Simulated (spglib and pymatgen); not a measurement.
Space group Pnma (No. 62); a = 8.3226 Å, b = 4.9551 Å, c = 9.8200 Å, α = 90.00°, β = 90.00°, γ = 90.00°

| atom | site | symmetry | x | y | z |
|---|---|---|---|---|---|
| Sr | 4c | .m. | 0.3560 | 0.2500 | 0.0736 |
| Sr | 4c | .m. | 0.0211 | 0.7500 | 0.1630 |
| Pd | 4c | .m. | 0.2466 | 0.2500 | 0.3896 |

The cell is strained by -3 % along [110]; perpendicular directions and fractional coordinates are kept.

Problem. Give the symmetry of the changed crystal and its independent sites.

Solution. Monoclinic, point group 2/m (order 4, from 8), Pearson symbol mP12. (No energy is implied.) Sites in one of the equivalent settings:

Space group P2₁/c (No. 14); a = 4.917 Å, b = 9.820 Å, c = 8.139 Å, α = 90.00°, β = 91.53°, γ = 90.00°

```tsv
atom	site	symmetry	x	y	z
Sr	4e	1	0.7500	0.4264	0.1440
Sr	4e	1	0.2500	0.3370	0.4789
Pd	4e	1	0.2500	0.6104	0.2466
```

Coordinates from mp-1102131 of the Materials Project (computed, not measured). Analysis: spglib and pymatgen, 0.01 Å.
